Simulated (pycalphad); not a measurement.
Computed with pycalphad from the COST 507 light-alloy database (1999), at 1 atm. These are 1990s assessments: newer ones move some temperatures and phases. The system is extrapolated from its subsystems; higher-order compounds may be missing. Phase fractions are per mole of atoms. Diffusion is slow at the low end, where real alloys seldom reach equilibrium.

**Question.** Give the equilibrium state of Al-13.95Cr-4.634Mn-0.9595Mg (wt.%) at 857 °C.

**Answer.** 
```
T = 1130.00 K, P = 101325 Pa, N = 1 mol of atoms
G = -59212 J/mol, H = 22895 J/mol, S = 72.66 J/(mol K)  (SER reference)
chemical potentials (J/mol): Al -53731, Cr -98396, Mn -114258, Mg -89305
phase             fraction      x(Al)      x(Cr)      x(Mn)      x(Mg)
LIQUID              0.5713     0.9120     0.0237     0.0438     0.0205
AL11CR2             0.4287     0.8462     0.1538       none       none
```

**Question.** Give the equilibrium state of Al-13.95Cr-4.634Mn-0.9595Mg (wt.%) at 97 °C.

**Answer.** AL13CR2, fraction 0.596, with 22.9 Cr, no Mn, no Mg wt.%; AL12MN, fraction 0.325, with no Cr, 14.5 Mn, no Mg wt.%; fcc, fraction 0.050, with <0.01 Cr, <0.01 Mn, 1.3 Mg wt.%; ALMG_BETA, fraction 0.028, with no Cr, no Mn, 36.4 Mg wt.%.

Database names, with the compositions (at.%) that they take in these runs: AL11CR2: Al 85 Cr 15; AL13CR2: Al 87 Cr 13; ALMG_BETA: Al 61 Mg 39; AL12MN: Al 92 Mn 8. An entry "none" or "no" means that the model of the phase leaves that element out.
